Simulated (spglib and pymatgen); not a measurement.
Simulated powder pattern, Co Kα, λ = 1.79026 Å (kinematic, ideal powder, no thermal factors, no anomalous dispersion; the 14 strongest lines at most, above 1 %, up to 2θ = 90°):

```
2θ (°)  I/Imax (%)
------  ----------
29.60           65
32.26           27
32.53           23
33.52           34
33.77           77
34.45          100
35.21           76
40.39           21
42.17           28
48.68           22
49.40           28
54.64           21
61.36           30
62.70           18
```

Question: To which candidate does the pattern belong?
A. Ba2CrO4, Pnma (No. 62), a = 7.6818 Å, b = 5.9195 Å, c = 10.5456 Å, α = β = γ = 90.00°
B. Ba3CrO5, I4/mcm (No. 140), a = b = 7.3335 Å, c = 11.7473 Å, α = β = γ = 90.00°
C. LaCrO3, Pnma (No. 62), a = 5.5057 Å, b = 7.7860 Å, c = 5.5198 Å, α = β = γ = 90.00°
D. Cr2WO6, P4₂/mnm (No. 136), a = b = 4.5924 Å, c = 8.8581 Å, α = β = γ = 90.00°

Answer: A, Ba2CrO4, Pnma (No. 62), a = 7.6818 Å, b = 5.9195 Å, c = 10.5456 Å, α = β = γ = 90.00°

Other candidates: Ba3CrO5, DFT-relaxed, Materials Project mp-19197; Cr2WO6, DFT-relaxed, Materials Project mp-19894; LaCrO3, DFT-relaxed, Materials Project mp-19281.

Coordinates from mp-17520 of the Materials Project (computed, not measured). By spglib and pymatgen, symprec 0.01 Å.
